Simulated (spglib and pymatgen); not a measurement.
Lu$_{2}$PbSe$_{4}$ in Pnma

Space group Pnma (No. 62); a = 12.612 Å, b = 4.069 Å, c = 14.749 Å, α = β = γ = 90.00°

```
atom  site  symmetry       x       y       z
----  ----  --------  ------  ------  ------
Lu      4c       .m.  0.0602  0.7500  0.1124
Lu      4c       .m.  0.4167  0.2500  0.0969
Pb      4c       .m.  0.2405  0.7500  0.3331
Se      4c       .m.  0.2054  0.2500  0.1679
Se      4c       .m.  0.1266  0.2500  0.4692
Se      4c       .m.  0.0292  0.2500  0.7149
Se      4c       .m.  0.4107  0.2500  0.4244
```

Question: Decompose the zone-centre vibrations into irreducible representations and say which are IR or Raman active.

Answer: Point group mmm, 28 atoms in the primitive cell, 84 modes. Γ = 14Ag + 7B1g + 14B2g + 7B3g + 7Au + 14B1u + 7B2u + 14B3u. Acoustic: B1u + B2u + B3u. IR active: 13B1u + 6B2u + 13B3u. Raman active: 14Ag + 7B1g + 14B2g + 7B3g. Silent: 7Au. (Labels as in phonopy's character tables, standard setting.)

Structure: Materials Project mp-1192914, relaxed with DFT. Analysis: spglib and pymatgen, 0.01 Å.
